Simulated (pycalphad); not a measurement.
Computed with pycalphad from the COST 507 light-alloy database (1999), at 1 atm. These are 1990s assessments: newer ones move some temperatures and phases. Diffusion is slow at the low end, where real alloys seldom reach equilibrium.

Molar enthalpy of Ti-3.135Nb (wt.%) in equilibrium (SER reference):

| T (K) | H (kJ/mol) | phases |
|---|---|---|
| 2850 | 112.17 | liquid |
| 2700 | 105.24 | liquid |
| 2550 | 98.31 | liquid |
| 2400 | 91.38 | liquid |
| 2250 | 84.46 | liquid |
| 2100 | 77.54 | liquid |
| 2025 | 74.09 | liquid |
| 1950 | 70.63 | liquid |
| 1875 | 53.48 | bcc |
| 1800 | 50.77 | bcc |
| 1650 | 45.58 | bcc |
| 1500 | 40.67 | bcc |
| 1350 | 36.00 | bcc |
| 1200 | 31.50 | bcc |
| 1050 | 22.92 | hcp + bcc |
| 900 | 17.81 | hcp |
| 750 | 13.02 | hcp + bcc |
| 600 | 8.36 | hcp + bcc |

Cooling from 1950 K to 1875 K, across the freezing range, releases 17.1 kJ/mol, or 353 J/g. The slope is 46 J/(mol K) in the liquid and 36 J/(mol K) just below the solidus, where it includes any heat of precipitation. Liquidus 1944 K, solidus 1943 K. Changes were sought between steps of 75 K, so a narrower field can be missed.
